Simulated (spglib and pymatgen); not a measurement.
Space group Immm (No. 71); a = 4.2366 Å, b = 9.8946 Å, c = 12.3468 Å, α = β = γ = 90.00°

```
atom  site  symmetry       x       y       z
----  ----  --------  ------  ------  ------
Tb      2c       mmm  0.0000  0.0000  0.5000
Tb      4i       mm2  0.0000  0.0000  0.1727
Ga      8l       m..  0.0000  0.2836  0.3767
Ga      8l       m..  0.0000  0.3700  0.1668
Rh      2b       mmm  0.5000  0.0000  0.0000
Rh      4g       m2m  0.0000  0.2177  0.0000
```

Q: Do the factor-group analysis of the Γ-point phonons.

A: Point group mmm, 14 atoms in the primitive cell, 42 modes. Γ = 6Ag + 3B1g + 3B2g + 6B3g + 2Au + 8B1u + 8B2u + 6B3u. Acoustic: B1u + B2u + B3u. IR active: 7B1u + 7B2u + 5B3u. Raman active: 6Ag + 3B1g + 3B2g + 6B3g. Silent: 2Au. (Labels as in phonopy's character tables, standard setting.)

Structure: Materials Project mp-1104593, relaxed with DFT. (spglib and pymatgen; tolerance 0.01 Å.)
